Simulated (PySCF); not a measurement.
B3LYP has the VWN-RPA correlation part, as in Gaussian. Delta-SCF ions had no search for a lower state. Excitations are Tamm–Dancoff values on a coarser integration grid. The basis has no diffuse functions, so Rydberg states are missing or too high.

# C$_{2}$H$_{9}$NSn, SMILES `C[N](C)[SnH3]` (charge 0, multiplicity 1)

Computed with B3LYP-D3(BJ)/def2-TZVP // B3LYP-D3(BJ)/def2-SVP run with PySCF.

```yaml
HOMO: -5.79 eV
dipole_moment: 0.33 D
LUMO: -0.32 eV
HOMO–LUMO gap: 5.47 eV
S1 excitation (TDA): 4.48 eV
S1 oscillator strength: 0.031
T1 excitation (TDA): 3.98 eV
S1–T1 gap (TDA): 0.50 eV
vertical ionisation energy (Delta-SCF): 7.87 eV
total_energy: -350.7878 Ha
cost: about 5 core-minutes (a rough figure)
```

Bonded distances (Å): C1–N2 1.447, C1–H5 1.102, C1–H6 1.114, C1–H7 1.108, N2–C3 1.447, N2–Sn4 2.061, C3–H8 1.114, C3–H9 1.108, C3–H10 1.102, Sn4–H11 1.717, Sn4–H12 1.717, Sn4–H13 1.732. Bond angles (°): N2–C1–H5 110.9, N2–C1–H6 114.1, N2–C1–H7 110.3, H5–C1–H6 107.6, H5–C1–H7 107.0, H6–C1–H7 106.6, C1–N2–C3 113.2, C1–N2–Sn4 118.1, C3–N2–Sn4 118.2, N2–C3–H8 114.1, N2–C3–H9 110.3, N2–C3–H10 110.9, H8–C3–H9 106.6, H8–C3–H10 107.6, H9–C3–H10 107.0, N2–Sn4–H11 105.5, N2–Sn4–H12 105.5, N2–Sn4–H13 112.9, H11–Sn4–H12 112.8, H11–Sn4–H13 110.0, H12–Sn4–H13 110.0.
